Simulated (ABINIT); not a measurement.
ABINIT run on TiPd (P1, 2 atoms in the cell): self-consistent single point

Method of the run: LDA (PW92), PAW (JTH v2.0 LDA PAW) (plane waves; ABINIT).

The input file:

```
# TiPd, JTH v2.0 LDA PAW
pp_dirpath "./"
pseudos "Ti.LDA_PW-JTH.xml, Pd.LDA_PW-JTH.xml"
acell 3.1758000000 3.1758000000 3.1758000000 Angstrom
rprim
         1.0000000000    0.0000000000    0.0000000000
         0.0000000000    1.0000000000    0.0000000000
         0.0000000000    0.0000000000    1.0000000000
natom 2
ntypat 2
znucl 22 46
typat 1 2
xred
         0.5108640000    0.5038890000    0.5031410000
         0.9891360000    0.9961110000    0.9968590000
ecut 30
pawecutdg 60
pawxcdev 0
occopt 7
tsmear 0.00183747
nband 21
kptopt 1
ngkpt 9 9 9
nshiftk 1
shiftk 0 0 0
nstep 60
tolvrs 1.0e-10
prtwf 0
prtden 0
enunit 1
```

Output (repeated stretches shortened):

```
 Symmetries : space group P1 (#  1); Bravais aP (primitive triclinic)

 -outvars: echo values of preprocessed input variables --------
            acell      6.0013922528E+00  6.0013922528E+00  6.0013922528E+00 Bohr
             ecut      3.00000000E+01 Hartree
           enunit           1
              ixc       -1012
         kptrlatt        9    0    0      0    9    0      0    0    9
          kptrlen      5.40125303E+01
            natom           2
            nband          21
            ngfft          30      30      30
          ngfftdg          45      45      45
             nkpt         365
            nstep          60
             nsym           1
           ntypat           2
           occopt           7
        pawecutdg      6.00000000E+01 Hartree
         pawxcdev           0
          spgroup           1
           tolvrs      1.00000000E-10
           tsmear      1.83747000E-03 Hartree
            typat      1  2
           useylm           1
             xred      5.1086400000E-01  5.0388900000E-01  5.0314100000E-01
                       9.8913600000E-01  9.9611100000E-01  9.9685900000E-01
            znucl       22.00000   46.00000

== DATASET  1 ==================================================================

 Real(R)+Recip(G) space primitive vectors, cartesian coordinates (Bohr,Bohr^-1):
 R(1)=  6.0013923  0.0000000  0.0000000  G(1)=  0.1666280  0.0000000  0.0000000
 R(2)=  0.0000000  6.0013923  0.0000000  G(2)=  0.0000000  0.1666280  0.0000000
 R(3)=  0.0000000  0.0000000  6.0013923  G(3)=  0.0000000  0.0000000  0.1666280
 Unit cell volume ucvol=  2.1615040E+02 bohr^3
 Angles (23,13,12)=  9.00000000E+01  9.00000000E+01  9.00000000E+01 degrees

 Coarse grid specifications (used for wave-functions):

 getcut: wavevector=  0.0000  0.0000  0.0000  ngfft=  30  30  30
         ecut(hartree)=     30.000   => boxcut(ratio)=   2.02742

 Fine grid specifications (used for densities):

 getcut: wavevector=  0.0000  0.0000  0.0000  ngfft=  45  45  45
         ecut(hartree)=     60.000   => boxcut(ratio)=   2.10262

   2.08991661E+03                                ecore*ucvol(ha*bohr**3)

_setup2: Arith. and geom. avg. npw (full set) are    1696.221    1696.193

--- !BeginCycle
solver: {iscf: 17, nstep: 60, nline: 4, wfoptalg: 10, }
tolerances: {tolvrs: 1.00E-10, }
...

     iter   Etot(hartree)      deltaE(h)  residm     nres2
 ETOT  1  -178.98770073952    -1.790E+02 8.380E+01 4.124E+02
 ETOT  2  -190.07914561997    -1.109E+01 2.431E+00 6.285E+02
 ETOT  3  -188.41969255016     1.659E+00 9.904E-01 1.968E+02
 ETOT  4  -188.03698968475     3.827E-01 5.526E-01 8.697E+01
 ETOT  5  -187.84678042774     1.902E-01 3.846E-01 1.038E+01
 ETOT  6  -187.83480177807     1.198E-02 3.640E-01 4.371E-01
   [... 18 lines left out ...]
 ETOT 25  -187.83761081901    -5.982E-10 6.994E-05 1.183E-08
 ETOT 26  -187.83761081913    -1.141E-10 6.442E-05 1.958E-09
 ETOT 27  -187.83761081916    -3.058E-11 6.544E-05 2.155E-09
 ETOT 28  -187.83761081917    -9.720E-12 6.177E-05 1.048E-10
 ETOT 29  -187.83761081917    -3.013E-12 6.083E-05 4.081E-11

 At SCF step   29       nres2   =  4.08E-11 < tolvrs=  1.00E-10 =>converged.

 Cartesian components of stress tensor (hartree/bohr^3)
  sigma(1 1)=  3.71834840E-04  sigma(3 2)= -6.02727060E-07
  sigma(2 2)=  3.65907771E-04  sigma(3 1)= -1.62987295E-06
  sigma(3 3)=  3.65501195E-04  sigma(2 1)= -2.02151575E-06

 ----iterations are completed or convergence reached----

 reduced coordinates (array xred) for    2 atoms
       0.510864000000      0.503889000000      0.503141000000
       0.989136000000      0.996111000000      0.996859000000
 cartesian forces (eV/Angstrom) at end:
    1     -0.15746344466766    -0.05737777437995    -0.04659050506003
    2      0.15746344466766     0.05737777437995     0.04659050506003
 frms,max,avg= 1.0042845E-01 1.5746344E-01   2.385E-05 -1.250E-03 -9.468E-04 e/A
 length scales=  6.001392252818  6.001392252818  6.001392252818 bohr
              =  3.175800000000  3.175800000000  3.175800000000 angstroms
 Fermi (or HOMO) energy (eV) =  10.12068   Average Vxc (eV)= -11.96274
 Eigenvalues (   eV  ) for nkpt= 365  k points:
 kpt#   1, nband= 21, wtk=  0.00137, kpt=  0.0000  0.0000  0.0000 (reduced coord)
 -74.87587  -46.82347  -40.64689  -40.64561  -40.63993  -23.29058  -23.29024  -23.28791
   2.73074    4.93692    4.95319    7.03034    7.04973    7.04975   10.49646   10.52203
  12.19573   12.19645   12.21552   18.03401   18.04644
 prteigrs : prtvol=0 or 1, do not print more k-points.

--- !EnergyTerms
comment             : Components of total free energy in Hartree
kinetic             :  2.06182392641644E+01
hartree             :  2.79634545565476E+01
xc                  : -7.50372773707357E+00
Ewald energy        : -1.39448823550177E+02
psp_core            :  9.66880756389377E+00
local_psp           : -8.91865347952101E+01
spherical_terms     : -9.94883930312268E+00
internal            : -1.87837424000978E+02
'-kT*entropy'       : -1.90817235090201E-04
total_energy        : -1.87837614818213E+02
total_energy_eV     : -5.11132144016522E+03
...

-Cartesian components of stress tensor (GPa)         [Pressure= -1.0820E+01 GPa]
- sigma(1 1)=  1.09397568E+01  sigma(3 2)= -1.77328393E-02
- sigma(2 2)=  1.07653765E+01  sigma(3 1)= -4.79525096E-02
- sigma(3 3)=  1.07534146E+01  sigma(2 1)= -5.94750368E-02

 Calculation completed.
```

The run converged in 29 iterations.

The starting cell comes from a database of computed structures (which also holds hypothetical and non-ambient phases and stackings), without a prior relaxation at this level. Its atoms were displaced at random from the sites of space group no. 221. Spin polarisation is off. With a pressure of about -11 GPa the cell is away from its equilibrium volume at this level.

Cost on one core of a shared machine: roughly 20 min.
